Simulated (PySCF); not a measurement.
Gas-phase reaction: (CH3)2SiCl2 + 5 CH3SiHCl2 → 4 CH3SiCl3 + CH4 + 2 CH3SiH2

Energies from PySCF, thermal terms from the rigid-rotor harmonic-oscillator model, ideal gas at 1 bar. † marks an energy on the PBE0/def2-TZVP geometry and frequencies; other levels use their own. MP2 freezes the core. 6-31G* has spherical d functions here. Open shells (unrestricted): CH3SiH2 (multiplicity 2); the rest are closed-shell singlets. B3LYP is the form with VWN-RPA correlation. CH3SiH2: computed as isolated molecules; such fragments, hydroxides, amides, oligomers or adducts are transient or little studied in the gas. MP2 isn't extrapolated to the basis-set limit; its ΔH°(298 K) is 311.5 kJ in def2-SVP and 342.4 kJ in def2-TZVPP. The harmonic model lacks anharmonicity and excited electronic states, which grow with temperature; levels with a mode under 35 cm⁻¹ are left out. Internal rotation in (CH3)2SiCl2, CH3SiHCl2, CH3SiCl3, CH3SiH2 is treated as a harmonic vibration of one conformer, which makes the entropy rough.

```tsv
level	ΔE electronic, kJ	ΔH°(298 K), kJ	ΔS°(298 K), J/K	ΔG°(2500 K), kJ
B3LYP/6-31G*	334	326	113	69
B3LYP/def2-TZVP†	337	330	114	73
BLYP/def2-TZVP†	322	315	114	58
M06-2X/def2-TZVP†	347	340	114	83
MP2/def2-TZVPP†	350	342	114	86
PBE/def2-TZVP†	322	315	114	58
PBE0/def2-SVP†	322	315	114	59
r2SCAN/def2-TZVP†	324	317	114	60
LDA/def2-TZVP†	363	356	114	99
ωB97M-V/def2-TZVP†	363	356	114	99
ωB97X-V/def2-TZVP†	364	357	114	100
```
ΔH° is lowest at BLYP/def2-TZVP† and highest at ωB97X-V/def2-TZVP†. No reference value is set beside these.
